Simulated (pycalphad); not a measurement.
Source of the numbers: pycalphad with the COST 507 light-alloy database (1999); pressure 1 atm. These are 1990s assessments: newer ones move some temperatures and phases. Diffusion is slow at the low end, where real alloys seldom reach equilibrium.

**Question.** How does the equilibrium phase assembly of Fe-96.6Al (at.%) change on cooling from 2500 K to 550 K?

**Answer.** 
| T (K) | phases above | phases below |
|---|---|---|
| 1097.1 | liquid | AL13FE4 + liquid |
| 927.2 | AL13FE4 + liquid | AL13FE4 + fcc |
Changes were sought between steps of 75 K, so a narrower field can be missed.

Database names, with the compositions (at.%) that they take in these runs: AL13FE4: Al 76 Fe 24.
